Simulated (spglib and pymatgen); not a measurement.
## CuClF10: a form to analyse

```yaml
crystal:
  lattice:
    - [7.53026, 0.00000, 0.00000]
    - [0.00000, 8.73693, 0.00000]
    - [-0.82772, 0.00000, 4.79773]
  atoms:
    - { symbol: Cu, position: [0.50000, 0.00000, 0.00000] }
    - { symbol: Cu, position: [0.50000, 0.50000, 0.50000] }
    - { symbol: Cl, position: [0.00000, 0.00000, 0.50000] }
    - { symbol: Cl, position: [0.00000, 0.50000, 0.00000] }
    - { symbol: F, position: [0.15630, 0.89250, 0.39872] }
    - { symbol: F, position: [0.84370, 0.10750, 0.60128] }
    - { symbol: F, position: [0.84370, 0.39250, 0.10128] }
    - { symbol: F, position: [0.15630, 0.60750, 0.89872] }
    - { symbol: F, position: [0.01430, 0.89774, 0.78813] }
    - { symbol: F, position: [0.98570, 0.10226, 0.21187] }
    - { symbol: F, position: [0.98570, 0.39774, 0.71187] }
    - { symbol: F, position: [0.01430, 0.60226, 0.28813] }
    - { symbol: F, position: [0.84137, 0.88257, 0.34104] }
    - { symbol: F, position: [0.15863, 0.11743, 0.65896] }
    - { symbol: F, position: [0.15863, 0.38257, 0.15896] }
    - { symbol: F, position: [0.84137, 0.61743, 0.84104] }
    - { symbol: F, position: [0.61954, 0.88789, 0.79819] }
    - { symbol: F, position: [0.38046, 0.11211, 0.20181] }
    - { symbol: F, position: [0.38046, 0.38789, 0.70181] }
    - { symbol: F, position: [0.61954, 0.61211, 0.29819] }
    - { symbol: F, position: [0.36993, 0.84280, 0.05298] }
    - { symbol: F, position: [0.63007, 0.15720, 0.94702] }
    - { symbol: F, position: [0.63007, 0.34280, 0.44702] }
    - { symbol: F, position: [0.36993, 0.65720, 0.55298] }
```

Reduce this cell to its standard setting and name the space group.

Monoclinic, point group 2/m, Pearson symbol mP24; the primitive cell holds 24 atoms. Sites, in one of the equivalent choices of origin:

Space group P2₁/c (No. 14); a = 7.5303 Å, b = 8.7369 Å, c = 4.8686 Å, α = γ = 90.00°, β = 99.79°

```
atom  site  symmetry       x       y       z
----  ----  --------  ------  ------  ------
Cu      2b        -1  0.5000  0.5000  0.5000
Cl      2c        -1  0.0000  0.0000  0.5000
F       4e         1  0.8437  0.3925  0.1013
F       4e         1  0.0143  0.6023  0.2881
F       4e         1  0.1586  0.3826  0.1590
F       4e         1  0.3805  0.1121  0.2018
F       4e         1  0.3699  0.8428  0.0530
```

Structure: Materials Project mp-557055, relaxed with DFT. By spglib and pymatgen, symprec 0.01 Å.
